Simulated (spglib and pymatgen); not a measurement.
LiNiO2: tetragonal, a = 3.9649 Å, b = 3.9649 Å, c = 8.2370 Å, α = 90.00°, β = 90.00°, γ = 90.00°.

Q: Give the spacings of the planes (-1 3 -2) and (130) and the angle between them.

A: d(-1 3 -2) = 1.199 Å, d(130) = 1.254 Å, angle between normals 40.1°; both lie in the zone [3 -1 -3].

Q: Compute d for (3 -2 0) and (111) and their interplanar angle.

A: d(3 -2 0) = 1.100 Å, d(111) = 2.654 Å, angle between normals 79.3°; both lie in the zone [-2 -3 5].

Q: Give the spacings of the planes (011) and (-2 3 1) and the angle between them.

A: d(011) = 3.573 Å, d(-2 3 1) = 1.090 Å, angle between normals 36.8°; both lie in the zone [-1 -1 1].

Structure: Materials Project mp-770635, relaxed with DFT. Worked out with spglib and pymatgen to 0.01 Å.
